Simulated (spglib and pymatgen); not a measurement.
**Ba₃MgIr₂O₉: one structure**

A powder of Ba3MgIr2O9 is hexagonal.

Simulated powder pattern, Mo Kα, λ = 0.71073 Å (kinematic, ideal powder, no thermal factors, no anomalous dispersion; the 18 strongest lines at most, above 1 %, up to 2θ = 45°):

| 2θ (°) | I/Imax (%) |
|---|---|
| 8.06 | 18 |
| 8.54 | 36 |
| 11.69 | 9.8 |
| 13.88 | 43 |
| 13.98 | 100 |
| 16.27 | 38 |
| 18.00 | 13 |
| 18.26 | 10 |
| 19.75 | 27 |
| 21.41 | 10 |
| 21.52 | 25 |
| 24.28 | 19 |
| 24.34 | 23 |
| 25.75 | 25 |
| 26.83 | 9.7 |
| 28.18 | 22 |
| 32.71 | 11 |
| 37.57 | 13 |

### Question
What lattice and cell parameters give these lines?

### Answer
Centring P, a = b = 5.839 Å, c = 14.467 Å, α = β = 90.00°, γ = 120.00°. Lines: 8.06° (1 0 -1 0), 8.54° (1 0 -1 1), 11.69° (1 0 -1 3), 13.88° (1 0 -1 4), 13.98° (1 1 -2 0), 16.27° (1 0 -1 5), 18.00° (1 1 -2 4), 18.26° (2 0 -2 3), 19.75° (2 0 -2 4), 21.41° (1 0 -1 7), 21.52° (2 0 -2 5), 24.28° (2 1 -3 4), 24.34° (3 0 -3 0), 25.75° (2 1 -3 5), 26.83° (1 0 -1 9), 28.18° (2 2 -4 0), 32.71° (3 1 -4 5), 37.57° (4 1 -5 0). The structure behind the pattern has space group P6₃/mmc (No. 194); the lines alone need not fix it.

Structure: Materials Project mp-554909, relaxed with DFT. Analysis: spglib and pymatgen, 0.01 Å.
